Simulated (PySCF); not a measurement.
Gas-phase reaction: SnH3Cl = SnH2 + HCl

Computed with PySCF and rigid-rotor harmonic-oscillator thermochemistry at 1 bar. † marks an energy on the PBE0/def2-TZVP geometry and frequencies; other levels use their own. MP2 freezes the core. All species are closed-shell singlets. Sn: scalar-relativistic def2 core potential, no spin-orbit coupling. SnH3Cl, SnH2: computed as isolated molecules; such fragments, hydroxides, amides, oligomers or adducts are transient or little studied in the gas. MP2 isn't extrapolated to the basis-set limit; its ΔH°(298 K) is 165.3 kJ in def2-SVP and 163.3 kJ in def2-TZVPP. The harmonic model lacks anharmonicity and excited electronic states, which grow with temperature; levels with a mode under 35 cm⁻¹ are left out.

```csv
level,"ΔE electronic, kJ","ΔH°(298 K), kJ","ΔS°(298 K), J/K","ΔG°(1000 K), kJ"
MP2/def2-TZVPP†,170,163,140,25
PBE/def2-TZVP†,157,150,140,11
PBE0/def2-QZVP†,167,160,140,22
PBE0/def2-TZVP,169,162,140,23
r2SCAN/def2-TZVP†,177,170,140,32
```
ΔH° is lowest at PBE/def2-TZVP† and highest at r2SCAN/def2-TZVP†. No reference value is set beside these.
